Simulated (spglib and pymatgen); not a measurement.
**ZrAs structure problem**

A powder of ZrAs is hexagonal.

Simulated powder pattern, Fe Kα, λ = 1.93735 Å (kinematic, ideal powder, no thermal factors, no anomalous dispersion; the 18 strongest lines at most, above 1 %, up to 2θ = 90°):

```csv
2θ (°),I/Imax (%)
17.28,1.6
33.93,7.1
35.08,7.2
38.32,41
43.27,100
49.53,29
56.80,25
60.72,56
64.95,17
73.87,9.8
73.94,3.5
74.12,6.3
77.46,19
82.06,7.3
85.25,1.4
87.90,8.2
```

Problem. Index the lines and give the lattice centring and cell parameters.

Solution. Centring P, a = b = 3.833 Å, c = 12.895 Å, α = β = 90.00°, γ = 120.00°. Lines: 17.28° (0002), 33.93° (1 0 -1 0), 35.08° (1 0 -1 1), 38.32° (1 0 -1 2), 43.27° (1 0 -1 3), 49.53° (1 0 -1 4), 56.80° (1 0 -1 5), 60.72° (1 1 -2 0), 64.95° (1 0 -1 6), 73.87° (0008), 73.94° (1 0 -1 7), 74.12° (2 0 -2 2), 77.46° (2 0 -2 3), 82.06° (2 0 -2 4), 85.25° (1 1 -2 6), 87.90° (2 0 -2 5). The structure behind the pattern has space group P6₃/mmc (No. 194); the lines alone need not fix it.

Structure: Materials Project mp-1682, relaxed with DFT. Analysis: spglib and pymatgen, 0.01 Å.
